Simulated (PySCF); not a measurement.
Gas-phase reaction: 2 SiH2Cl + i-Si4H10 + 4 HCl ⇌ 6 SiH3Cl

Computed with PySCF and rigid-rotor harmonic-oscillator thermochemistry at 1 bar. † marks an energy on the PBE0/def2-TZVP geometry and frequencies; other levels use their own. MP2 freezes the core. 6-31G* has spherical d functions here. Open shells (unrestricted): SiH2Cl (multiplicity 2); the rest are closed-shell singlets. B3LYP is the form with VWN-RPA correlation. SiH2Cl: computed as isolated molecules; such fragments, hydroxides, amides, oligomers or adducts are transient or little studied in the gas. MP2 isn't extrapolated to the basis-set limit; its ΔH°(298 K) is -636.0 kJ in def2-SVP and -677.3 kJ in def2-TZVPP. The harmonic model lacks anharmonicity and excited electronic states, which grow with temperature; levels with a mode under 35 cm⁻¹ are left out. Internal rotation in i-Si4H10 is treated as a harmonic vibration of one conformer, which makes the entropy rough.

```
level              ΔE electronic, kJ  ΔH°(298 K), kJ  ΔS°(298 K), J/K  ΔG°(2500 K), kJ
-----------------  -----------------  --------------  ---------------  ---------------
B3LYP/6-31G*                    -677            -658             -177             -139
B3LYP/def2-TZVP†                -672            -655             -176             -139
MP2/def2-TZVPP†                 -694            -677             -176             -161
PBE/def2-TZVP†                  -607            -591             -176              -75
PBE0/def2-SVP†                  -612            -595             -176              -80
PBE0/def2-TZVP                  -636            -620             -176             -104
r2SCAN/def2-TZVP†               -647            -631             -176             -115
```
ΔH° is lowest at MP2/def2-TZVPP† and highest at PBE/def2-TZVP†. No reference value is set beside these.
